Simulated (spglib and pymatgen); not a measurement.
A powder of DyAl₂ is cubic.

Simulated powder pattern, Ag Kα, λ = 0.560885 Å (kinematic, ideal powder, no thermal factors, no anomalous dispersion; the 18 strongest lines at most, above 1 %, up to 2θ = 30°):

| 2θ (°) | I/Imax (%) |
|---|---|
| 7.12 | 57 |
| 11.63 | 98 |
| 13.65 | 100 |
| 14.26 | 4.3 |
| 16.48 | 9.0 |
| 17.97 | 19 |
| 20.22 | 45 |
| 21.46 | 38 |
| 23.39 | 25 |
| 24.48 | 15 |
| 26.20 | 20 |
| 27.18 | 14 |
| 27.50 | 1.8 |
| 28.75 | 2.4 |
| 29.66 | 8.3 |

Q: Assign Miller indices and find the cell.

A: With 1/d² = (h² + k² + l²)/a², the values of sin²θ stand in the ratios 3 : 8 : 11 : 12 : 16 : 19 : 24 : 27 : 32 : 35 : 40 : 43 : 44 : 48 : 51. Centring F, a = b = c = 7.826 Å, α = β = γ = 90.00°. Lines: 7.12° (111), 11.63° (220), 13.65° (311), 14.26° (222), 16.48° (400), 17.97° (331), 20.22° (422), 21.46° (511)+(333), 23.39° (440), 24.48° (531), 26.20° (620), 27.18° (533), 27.50° (622), 28.75° (444), 29.66° (711)+(551). The structure behind the pattern has space group Fd-3m, origin choice 1 (No. 227); the lines alone need not fix it.

The structure is the DFT-relaxed one (GGA, GGA+U or r2SCAN) of Materials Project entry mp-803. Analysis: spglib and pymatgen, 0.01 Å.
